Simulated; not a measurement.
CCl2F2, triplet, at the geometry of the source list (a higher spin typed on purpose: for a closed-shell molecule this is an excited state); the program with CAM-B3LYP/6-31G.

Here is a job for the program.
Input for the program:
```yaml
crystal:
  periodic: [false, false, false]
  atoms:
    - {symbol: F, position_ang: [-0.06370000, -0.92590000, -1.02210000]}
    - {symbol: C, position_ang: [-0.00730000, -0.08000000, 0.00410000]}
    - {symbol: F, position_ang: [-0.09460000, -0.81350000, 1.11140000]}
    - {symbol: Cl, position_ang: [-1.37300000, 1.04080000, -0.07470000]}
    - {symbol: Cl, position_ang: [1.53870000, 0.77860000, -0.01870000]}
basis:
  gaussian:
    orbitals: 6-31G
    point_charges:
      - {charge: 0.5, position_ang: [1.4819, -4.3677, 1.0238]}
hamiltonian:
  xc: cam_b3lyp
magnetization: {spin_polarized: true, initial_magnetization: 2}
```

Output, abridged:

```
Functional definition: CAM-B3LYP
557 factors; integrals over basis functions are off by at most 1.3e-4 eV
205 factors; integrals over basis functions are off by at most 1.9e-6 eV
mean field evaluation 1: about -31501.3189 eV, gradient 2.4e1 eV
mean field evaluation 2: about -31500.5239 eV, gradient 3.1e1 eV
mean field evaluation 4: about -31503.5228 eV, gradient 1.0e0 eV
mean field evaluation 8: about -31503.6431 eV, gradient 7.4e-2 eV
mean field evaluation 16: about -31503.6445 eV, gradient 1.9e-2 eV
mean field evaluation 32: about -31503.6447 eV, gradient 8.9e-5 eV
mean field -31503.64471785 eV, -1157.7375894437 hartree, gradient 1.1e-5 eV, S^2 2.005621; 6 other end points of the search recorded, 0 dependent functions left out
reference -31503.64480313 eV, -1157.7375925775 hartree; 30, 28 occupied and 23, 25 virtual orbitals, 557 factors
Total energy: -31503.64480313 eV, -1157.7375925775 hartree
```
